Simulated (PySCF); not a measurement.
Gas-phase reaction: 4 SnHF3 → 3 SnF2 + SnH4 + 3 F2

Method: PySCF energies plus ideal-gas RRHO corrections (1 bar). † marks an energy on the PBE0/def2-TZVP geometry and frequencies. CCSD(T) freezes the core. All species are closed-shell singlets. Sn: scalar-relativistic def2 core potential, no spin-orbit coupling. SnHF3: computed as isolated molecules; such fragments, hydroxides, amides, oligomers or adducts are transient or little studied in the gas. CCSD(T) isn't extrapolated to the basis-set limit; its ΔH°(298 K) is 1666.4 kJ in def2-SVP and 1726.2 kJ in def2-TZVPP. The harmonic model lacks anharmonicity and excited electronic states, which grow with temperature; levels with a mode under 35 cm⁻¹ are left out.

ΔH° and ΔS° at 298 K: BLYP/def2-TZVP† 1517 kJ, 431 J/K; CCSD(T)/def2-SVP† 1666 kJ, 431 J/K; CCSD(T)/def2-TZVPP† 1726 kJ, 431 J/K.

Problem. With the heat capacities included, give log10 K (1 bar) at 500, 1000, 1200, 1400, 2500 K from BLYP/def2-TZVP†, CCSD(T)/def2-SVP†, CCSD(T)/def2-TZVPP†.

Solution. 
| T (K) | BLYP/def2-TZVP† | CCSD(T)/def2-SVP† | CCSD(T)/def2-TZVPP† |
|---|---|---|---|
| 500 | -136.2 | -151.8 | -158.0 |
| 1000 | -57.6 | -65.4 | -68.5 |
| 1200 | -44.7 | -51.1 | -53.7 |
| 1400 | -35.4 | -41.0 | -43.2 |
| 2500 | -11.4 | -14.6 | -15.8 |
